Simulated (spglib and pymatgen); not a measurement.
```cif
data_AlMo6Si
_chemical_formula_sum 'Al1 Si1 Mo6'
_space_group_name_H-M_alt 'Pm-3'
_space_group_IT_number 200
_space_group_name_Hall '-P 2 2 3'
_cell_length_a 4.92177
_cell_length_b 4.92177
_cell_length_c 4.92177
_cell_angle_alpha 90.000
_cell_angle_beta 90.000
_cell_angle_gamma 90.000
loop_
_atom_site_label
_atom_site_type_symbol
_atom_site_symmetry_multiplicity
_atom_site_Wyckoff_symbol
_atom_site_fract_x
_atom_site_fract_y
_atom_site_fract_z
_atom_site_occupancy
Al1 Al 1 b 0.50000 0.50000 0.50000 1
Si1 Si 1 a 0.00000 0.00000 0.00000 1
Mo1 Mo 6 f 0.00000 0.50000 0.24824 1
```

**Question.** What layers does a cut along (211) meet, and what is the surface unit cell?

**Answer.** Surface mesh 6.960 Å × 8.525 Å, angle 90.0°, area 59.34 Å². The stacking repeats (up to a lateral shift) every 2.009 Å. Layers (atoms within 0.1 Å grouped), per mesh:

```tsv
layer	height (Å)	atoms	gap to next (Å)
1	0.00	Mo2	0.50
2	0.51	Mo2 Si Al	0.50
3	1.01	Mo2	1.00
```

Coordinates from mp-1228032 of the Materials Project (computed, not measured). By spglib and pymatgen, symprec 0.01 Å.
